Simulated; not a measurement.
Molecule: C2HO2, charge 0, multiplicity 2. It need not be the lowest isomer of its formula. 
Geometry from a B3LYP-D3(BJ)/def2-TZVP optimisation:
SMILES: O=[C]C=O
```xyz
5

C      0.4147     0.5016     0.0051
C      0.0786    -0.8456    -0.0088
O      0.6406     1.6312     0.0168
O     -1.1265    -1.1808    -0.0119
H      0.9280    -1.5394    -0.0163
```
Charge 0, spin multiplicity 2.

Quantity: atomisation energy (electronic, to ground-state atoms), in kcal/mol. Cores are frozen in the correlated levels unless marked. UHF or UKS for open shells. Spin-orbit coupling is left out. No relativistic terms. The coupled-cluster limit lacks core correlation, which all-electron functionals hold. Basis-set limits of correlation are two-point, X^-3; Hartree-Fock from the larger set. The bracket is a focal-point correction in the basis named.

| level | program | atomisation energy (kcal/mol) |
|---|---|---|
| HF/cc-pVQZ | unnamed code | 347.9 |
| r2SCAN-D3(BJ)/def2-TZVPD | unnamed code + dftd3 | 552.9 |
| B3LYP-D3(BJ)/def2-TZVPD | unnamed code + dftd3 | 546.0 |
| B3LYP-D4/def2-TZVPD | unnamed code + dftd4 | 545.7 |

Question: Predict the RI-MP2/CBS(aug-cc-pVTZ,aug-cc-pVQZ)+[CCSD(T)-MP2]/aug-cc-pVTZ result.

Answer: 537.8 kcal/mol, so B3LYP-D4/def2-TZVPD differs from it by 7.9 kcal/mol.
